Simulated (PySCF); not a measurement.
Gas-phase reaction: GaH₂Cl + Cl = GaCl₂ + 2 H

Method: PySCF energies plus ideal-gas RRHO corrections (1 bar). † marks an energy on the PBE0/def2-TZVP geometry and frequencies; other levels use their own. CCSD(T) freezes the core. 6-31G* has spherical d functions here. Open shells (unrestricted): Cl (multiplicity 2, electronic degeneracy 6), GaCl₂ (multiplicity 2), H (multiplicity 2); the rest are closed-shell singlets. Spin-orbit splitting is ignored; it lowers the true energy and changes the entropy of Cl. B3LYP is the form with VWN-RPA correlation. Ga: all electrons, no relativistic terms. GaH₂Cl, GaCl₂: computed as isolated molecules; such fragments, hydroxides, amides, oligomers or adducts are transient or little studied in the gas. CCSD(T) isn't extrapolated to the basis-set limit; its ΔH°(298 K) is 232.1 kJ in def2-SVP and 236.7 kJ in def2-TZVPP. The harmonic model lacks anharmonicity and excited electronic states, which grow with temperature; levels with a mode under 35 cm⁻¹ are left out. Soft modes under 120 cm⁻¹ make the harmonic entropy rough for GaCl₂.

ΔH° and ΔS° at 298 K: B3LYP/def2-TZVP† 230 kJ, 99 J/K; CCSD(T)/def2-SVP† 232 kJ, 99 J/K; CCSD(T)/def2-TZVPP† 237 kJ, 99 J/K; HF/6-31G* 179 kJ, 99 J/K; HF/def2-TZVP† 169 kJ, 99 J/K.

Task: With the heat capacities included, give log10 K (1 bar) at 600, 800, 1600, 2000, 2500 K from B3LYP/def2-TZVP†, CCSD(T)/def2-SVP†, CCSD(T)/def2-TZVPP†, HF/6-31G*, HF/def2-TZVP†.

Result: 
```tsv
T (K)	B3LYP/def2-TZVP†	CCSD(T)/def2-SVP†	CCSD(T)/def2-TZVPP†	HF/6-31G*	HF/def2-TZVP†
600	-14.6	-14.8	-15.2	-10.2	-9.3
800	-9.5	-9.6	-9.9	-6.2	-5.5
1600	-1.7	-1.8	-1.9	0.0	0.3
2000	-0.1	-0.2	-0.3	1.2	1.5
2500	1.1	1.1	1.0	2.2	2.4
```
